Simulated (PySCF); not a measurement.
C3H6BCl, SMILES C=CCBCl.

The structure is a stationary point at ωB97X-D3(BJ)/def2-SVP. Other conformers were not sampled.

Two levels are set side by side: PBE/def2-TZVP (PySCF) and B3LYP/def2-TZVP (PySCF). Same geometry, gas phase. Differences are taken from unrounded values.

| quantity | PBE |
|---|---|
| orbital gap (eV) | 3.92 |
| highest occupied level (eV) | -6.26 |
| lowest empty level (eV) | -2.34 |
| dipole moment (D) | 0.90 |
| mean polarisability (bohr³) | 65.1 |

Q: These are the PBE values. What does B3LYP give? (Estimate from the structure and the level; the computed values follow.)

A: 
```csv
quantity,B3LYP,PBE minus B3LYP
orbital gap (eV),5.63,-1.71
highest occupied level (eV),-7.17,0.91
lowest empty level (eV),-1.54,-0.80
dipole moment (D),0.96,-0.06
mean polarisability (bohr³),63.3,1.8
```

PBE's occupied levels lie high since its potential decays too fast outside the molecule; exact exchange lowers them and widens the gap. Differences between two approximate levels are no errors against the true value.

Rough cost on one machine, each run with all the roots and properties that it gave: B3LYP against PBE within a factor of 2.
